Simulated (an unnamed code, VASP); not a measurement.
# MoWSe2S2 (2H-MoS2 under 2H-WSe2, AA') in two plane-wave programs

Wanted: the spread between two codes on one cell, functional and k mesh. Of the first pair: The structure shown is the start of the unnamed-code relaxation below; VASP solves that cell, so the two are compared at the walk's first step.

Calculated with the unnamed code; plane waves, with VASP 6.6.1 beside it; PBE with D3(BJ).

## Step 1: The starting structure

The cell holds 6 atoms: 2 S, 1 Mo, 2 Se and 1 W. Its edges and angles: a = 3.250 Å, b = 3.250 Å, c = 51.153 Å, α = 90.0°, β = 90.0°, γ = 120.0°. Vacuum lies along c.

## Step 2: unnamed code: relaxation, PBE with D3(BJ)

The unnamed code runs on its default PAW (the set named soft_2) files.

The two programs are compared at the cell with which this relaxation starts, whose forces are those of its first step.

input.yaml reads:

```yaml
crystal:
  lattice:
    - [3.25, 0.0, 0.0]
    - [-1.625, 2.8145825623, 0.0]
    - [0.0, 0.0, 51.1529456745]
  atoms:
    - { symbol: S, position: [0.3333333333, 0.6666666667, 0.4017363952] }
    - { symbol: Mo, position: [0.0, 0.0, 0.4336270097] }
    - { symbol: S, position: [0.3333333333, 0.6666666667, 0.4655176242] }
    - { symbol: Se, position: [0.0, 0.0, 0.5251427339] }
    - { symbol: W, position: [0.3333333333, 0.6666666667, 0.5617031693] }
    - { symbol: Se, position: [0.0, 0.0, 0.5982636048] }
  periodic: [true, true, false]
kpoints:
  mp_grid: { grid: [12, 12, 1] }
hamiltonian:
  xc: pbe
  dispersion: d3bj
scf:
  occupations: { method: fermi_dirac, width: 0.05 }
  convergence: { dr2_threshold: 1.0e-09 }
relax:
  f_tol: 0.004
  max_steps: 90
  cell: {}
output:
  write_potential: true
  write_density: true
  volumetric_format: npy
```

Run with:

```sh
> dft run input.yaml --threads 4 --pin off --max-ram 8192MiB --backend cpu --events-out ev --progress --plain --runs-dir out
```

Numbers of over 12 decimals in the logs are rounded to 6 here.

What it wrote:

```text
Warning: relax.cell: scf.convergence.dr2_threshold = 1e-9 eV is looser than the 1.49208957413e-10 eV advised for a relaxation that steers and ends on the stress (1e-10 eV for each atom of the cell: 6, times the square of relax.cell.stress_2d_tol = 0.05 N/m over 20.1 Å (the atoms' height at the walk's start and 5 Å past either face), 2.493e-2 GPa, over a crystal's default 0.05). What an SCF threshold leaves in a stress goes as its square root, and in the free energy as the threshold itself, and one threshold admits the most on a small cell: [figures from the program's tests cut] Set scf.convergence.dr2_threshold to 1.49208957413e-10 eV or tighter. [rest of the remark cut]
Engine: dft, x86_64-unknown-linux-gnu
Pseudopotentials: kind: paw
Pseudopotential: S, paw, valence charge 6, recommended cutoff 420 eV (normal), S.paw
Pseudopotential: Mo, paw, valence charge 14, recommended cutoff 420 eV (normal), Mo.paw
Pseudopotential: Se, paw, valence charge 16, recommended cutoff 420 eV (normal), Se.paw
Pseudopotential: W, paw, valence charge 14, recommended cutoff 420 eV (normal), W.paw
Functional definition: PBE
  parameter kappa = 0.804
  parameter beta = 0.066725
  exchange = pbe_x(kappa = kappa, mu = beta*pi^2/3)
  correlation = pbe_c(beta = beta)
Crystal: 6 atoms, lattice volume = 467.916 Å³
Basis set: ecut = 420 eV, 9315 PW (Γ), exchange–correlation on 48×48×720 points (8 copies of the dense FFT grid, shifted against one another)
Bands: 44, of which v1, the nominal top of the filled ones, is band 36 counted from 1 (35 counted from 0)
Symmetry: 6 space group operations
Space group: P3m1 (ITA 156), of the structure as read, at distance tolerance 7.8e-5 Å
k-points: 19 of 144 (time reversal used)
Non-local potential: S, projectors of the file, l = 0: 2, l = 1: 2, l = 2: 2
Non-local potential: Mo, projectors of the file, l = 0: 3, l = 1: 2, l = 2: 2, l = 3: 1
Non-local potential: Se, projectors of the file, l = 0: 2, l = 1: 2, l = 2: 3, l = 3: 1
Non-local potential: W, projectors of the file, l = 0: 3, l = 1: 2, l = 2: 2, l = 3: 1
PAW form: soft (Blöchl's): semilocal exchange-correlation on the pseudo side does not see the compensation charge
PAW one-centre angular grid: S, 110 points (default); XC on 64 Gauss nodes
PAW one-centre angular grid: Mo, 590 points (default); XC on 64 Gauss nodes
PAW one-centre angular grid: Se, 590 points (default); XC on 64 Gauss nodes
PAW one-centre angular grid: W, 590 points (default); XC on 64 Gauss nodes
Initial density: superposition of atomic densities (neutral atoms: chi_scale 0, normalization atom), corrected by the library's trained network
Initial wavefunctions: pseudopotential atomic-orbital guess
Functional: x = pbe(κ = 0.804, μ = 0.219515), c = pbe(β = 0.066725)
SCF iter   1: F=—  HF=-28089.036172 eV  |F-HF|=—  |Δ(HF+E_count)|=         —  Δρ=2.90e-3  dr2=2.28e-1  ethr=1.77e-3  ⟨swp⟩=15.3  Hψ=5107  notcnv=0
preconditioner: auto → Resta (q_TF=auto, 1.997 Å⁻¹)  ε∞=2.8  [insulator: Δε(μ)=1.007 eV  Ē_g=7.648 eV  σ=0.050 eV  W_gap=1.00  n_scr=32 (ndim 8)  ℏωp=10.3 eV  f_vac=0.731  D(μ)=0.00/eV (n_scr^D=0)  ε∞_Penn≈2.8  vacuum switching on, ρ_ref=4.2e-3 e/Å³]
SCF iter   2: F=—  HF=-28089.063242 eV  |F-HF|=—  |Δ(HF+E_count)|=   2.71e-2  Δρ=3.39e-3  dr2=5.95e-1  ethr=3.16e-4  ⟨swp⟩=4.2  Hψ=1740  notcnv=0  defer=28  recentre
SCF iter   3: F=—  HF=-28089.026017 eV  |F-HF|=—  |Δ(HF+E_count)|=   3.72e-2  Δρ=1.81e-3  dr2=4.90e-2  ethr=3.16e-4  ⟨swp⟩=3.7  Hψ=1295  notcnv=0  defer=28
SCF iter   4: F=—  HF=-28089.026027 eV  |F-HF|=—  |Δ(HF+E_count)|=   1.01e-5  Δρ=6.96e-4  dr2=4.70e-3  ethr=6.80e-5  ⟨swp⟩=2.4  Hψ=1381  notcnv=0  defer=27
SCF iter   5: F=—  HF=-28089.026420 eV  |F-HF|=—  |Δ(HF+E_count)|=   3.92e-4  Δρ=3.44e-4  dr2=6.26e-4  ethr=6.52e-6  ⟨swp⟩=3.0  Hψ=1348  notcnv=0  defer=27
SCF iter   6: F=—  HF=-28089.026490 eV  |F-HF|=—  |Δ(HF+E_count)|=   7.02e-5  Δρ=1.59e-4  dr2=3.40e-4  ethr=8.69e-7  ⟨swp⟩=3.3  Hψ=1714  notcnv=0  defer=27
SCF iter   7: F=—  HF=-28089.026519 eV  |F-HF|=—  |Δ(HF+E_count)|=   2.89e-5  Δρ=7.95e-5  dr2=1.00e-4  ethr=4.73e-7  ⟨swp⟩=2.6  Hψ=1200  notcnv=0  defer=27
SCF iter   8: F=—  HF=-28089.026508 eV  |F-HF|=—  |Δ(HF+E_count)|=   1.08e-5  Δρ=3.19e-5  dr2=4.34e-6  ethr=1.39e-7  ⟨swp⟩=2.6  Hψ=1183  notcnv=0  defer=27
[...]
relax step   6: F+E_penalty+E_count = -28089.65447224 eV  Δ(F+E_penalty+E_count) = -1.126e-4 eV  max|allowed force component| = 2.426e-3 eV/Å  Δτ_max = 0.0081 Å  P = -0.005 N/m  Ω = 458.367 Å³  energy of the carried Pulay correction = +3.090e-4 eV  fix = [c, alpha, beta]  reactions: c -0.000 N/m  (9 SCF iters, accepted)
Initial wavefunctions: pseudopotential atomic-orbital guess (no wavefunctions were taken with the density)
iter 1 solved again at ethr=6.90e-8 eV; its pass at ethr=3.10e-3 eV (dr2=4.97e-5 eV) is discarded
SCF iter   1: F=—  HF=-28089.654283 eV  |F-HF|=—  |Δ(HF+E_count)|=         —  Δρ=1.55e-5  dr2=1.61e-7  ethr=6.90e-8  ⟨swp⟩=6.6  Hψ=9717  notcnv=0
preconditioner: auto → Resta (q_TF=auto, 2.004 Å⁻¹)  ε∞=2.6  [insulator: Δε(μ)=0.684 eV  Ē_g=8.245 eV  σ=0.050 eV  W_gap=1.00  n_scr=32 (ndim 8)  ℏωp=10.4 eV  f_vac=0.743  D(μ)=0.00/eV (n_scr^D=0)  ε∞_Penn≈2.6  vacuum switching on, ρ_ref=4.9e-3 e/Å³]
SCF iter   2: F=—  HF=-28089.654122 eV  |F-HF|=—  |Δ(HF+E_count)|=   1.61e-4  Δρ=7.84e-6  dr2=3.98e-8  ethr=2.23e-10  ⟨swp⟩=4.3  Hψ=2317  notcnv=0
SCF iter   3: F=—  HF=-28089.654122 eV  |F-HF|=—  |Δ(HF+E_count)|=   3.06e-8  Δρ=1.29e-6  dr2=8.46e-9  ethr=5.52e-11  ⟨swp⟩=2.9  Hψ=1663  notcnv=0
SCF iter   4: F=—  HF=-28089.654122 eV  |F-HF|=—  |Δ(HF+E_count)|=   1.81e-9  Δρ=6.62e-7  dr2=1.42e-8  ethr=1.17e-11  ⟨swp⟩=3.5  Hψ=1599  notcnv=0
SCF iter   5: F=—  HF=-28089.654122 eV  |F-HF|=—  |Δ(HF+E_count)|=  8.08e-10  Δρ=3.18e-7  dr2=2.36e-9  ethr=1.17e-11  ⟨swp⟩=2.3  Hψ=999  notcnv=0
SCF iter   6: F=-28089.654122 eV  HF=-28089.654122 eV  |F-HF|=3.13e-10  |Δ(HF+E_count)|=  1.49e-10  Δρ=1.24e-7  dr2=3.69e-10  ethr=1.39e-12  ⟨swp⟩=16.4  Hψ=6801  notcnv=0
SCF 7 converged in 6 iterations: F = -28089.654122 eV  dr2 = 3.69e-10
relax step   7: F+E_penalty+E_count = -28089.65412172 eV  Δ(F+E_penalty+E_count) = +3.505e-4 eV  max|allowed force component| = 2.431e-3 eV/Å  Δτ_max = 0.0000 Å  P = -0.001 N/m  Ω = 458.367 Å³  fix = [c, alpha, beta]  reactions: c -0.000 N/m  stress off target by 1.47e-3 N/m on what of the cell is left free  SCF on the basis re-selected at this cell (its energy is not comparable with the rows above)  (6 SCF iters)
basis re-selected at this cell: Δ(F+E_penalty+E_count) = +3.505e-4 eV, ΔP = +0.004 N/m vs the last step (what re-selecting the basis moved, of the pressure what is left beyond the Pulay correction that the steps carried, after the strain that the cell walked since its last selection, with what the two solves' SCF thresholds leave and, on support functions, any second-order correction that the steps lacked; it is no m [...]
WARN: The output density's exchange-correlation potential varies sharply where the density is thin. Do not read a vacuum level from v_tot or v_xc, or from such a field of the output density. On a cell that repeats whose density bears no net charge and no dipole along the vacuum's axis use v_es (v_loc + v_h of the components); under efield.dipole_correction with no amplitude use v_es + v_field, which holds any externa [...]
SCF converged after 6 iterations
Free energy (F): -28089.654122 eV
Harris-Foulkes:  -28089.654122 eV  (|F-HF|=3.13e-10)
Internal energy: -28089.654095 eV  (E = F + TS)
E sigma→0 (E₀):  -28089.654108 eV
Entropy (-TS):   -0.000027 eV (-0.004 meV/atom)
Fermi energy:    -4.731789 eV
--- Per-component energies (eV) ---
  E_band       = -2232.407656
  E_kinetic    = 1346.053640
  E_local      = -479350.349406  (includes V_loc(G=0)·N_el)
  E_nonlocal   = -990.856244
  E_hartree    = 238722.942746
  E_xc         = -855.263331
  E_vxc        = -842.068082  (∫ρ·V_xc dr)
  E_paw        = -16786.971413  (= ΣΔE_a)
  E_vpaw       = 158.924860  (= ΣTr[D̂ρ^β])
  E_aug_tail   = -0.001217  (compensation charges beyond the density's cutoff)
  E_ewald      = 229827.131053
  E_disp       = -2.339922  (pairwise vdW)
  E_smearing   = -0.000027  (= −TS)
  E_closure    = -0.000000  (closes the sum)
  Σ components = -28089.654122   (vs F -28089.654122, Δ=0.00e0)
--- Forces (eV/Å), atoms counted from 1 ---
  atom   1  S      0.00000000     0.00000000     0.00193113
  atom   2  Mo     0.00000000     0.00000000    -0.00212025
  atom   3  S     -0.00000000     0.00000000     0.00105240
  atom   4  Se     0.00000000    -0.00000000    -0.00154601
  atom   5  W      0.00000000     0.00000000     0.00243208
  atom   6  Se     0.00000000    -0.00000000    -0.00174471
  max |Σ_I F_I| component: 4.63e-6 eV/Å
--- 2D stress c σ (N/m, compression-positive) ---
       -0.001473       0.000000       0.000000
       -0.000000      -0.001473       0.000000
        0.000000       0.000000      -0.000000
  P = ½ c Tr σ = -0.0015 N/m
--- Band table (eV; the first three rows and the last of 19) ---
  k-point 0: bands = [... 32 lower, -6.0317, -6.0317, -5.9367, -5.1767, -3.2360, -3.2360, -2.9530, -2.9530, ... 4 higher]
  k-point 1: bands = [... 32 lower, -6.2261, -6.1011, -5.9340, -5.3121, -3.3445, -3.1527, -3.0835, -3.0434, ... 4 higher]
  k-point 2: bands = [... 32 lower, -6.6766, -6.3678, -6.0972, -5.7250, -3.5270, -3.3776, -3.3367, -2.8539, ... 4 higher]
  k-point 18: bands = [... 32 lower, -7.8919, -7.5853, -5.9642, -5.0774, -4.3930, -3.0949, -2.9886, -2.4681, ... 4 higher]
  the weakly bound empty levels are not read free of the cell's end (no_gap_told)
--- Relaxed structure (6 steps of the walk, 6 accepted, 1 SCFs on fresh bases) ---
  F+E_penalty+E_count = -28089.65412172 eV   max|allowed force component| = 2.431e-3 eV/Å   (the final SCF, on the basis selected at the relaxed cell)
  cell:  # Å, volume = 458.3669 Å³
    - [3.216666, 0, 0]
    - [-1.608333, 2.785715, 0]
    - [0, 0, 51.1529456745]
  atoms:
    - { symbol: S, position: [0.333333, 0.666667, 0.406615] }
    - { symbol: Mo, position: [0, -2.7755575615628914e-17, 0.436842] }
    - { symbol: S, position: [0.333333, 0.666667, 0.467049] }
    - { symbol: Se, position: [0, -2.7755575615628914e-17, 0.525068] }
    - { symbol: W, position: [0.333333, 0.666667, 0.558489] }
    - { symbol: Se, position: [0, -2.775557561562892e-17, 0.591927] }
```

Elapsed: 3.6 min, on 4 threads of Intel Xeon at 2.50GHz (Skylake/Cascade Lake), shared host; peak memory 1.1 GiB.

[end of part 1 of 2]

[Lines on the potential files, build, host, timing and source positions are cut from VASP's logs without a mark.]

[Logs are printed without paths, hosts, clocks, repeated set-up lines and the standing remarks that a program may print on its own settings, such as how far it seeks lower states.]

[Hosts, paths, dates, database ids (printed as entryN), source tags and the programs' standing remarks are cut or masked in the printed files.]

[VASP runs that did not converge can be left out without a line of their own.]
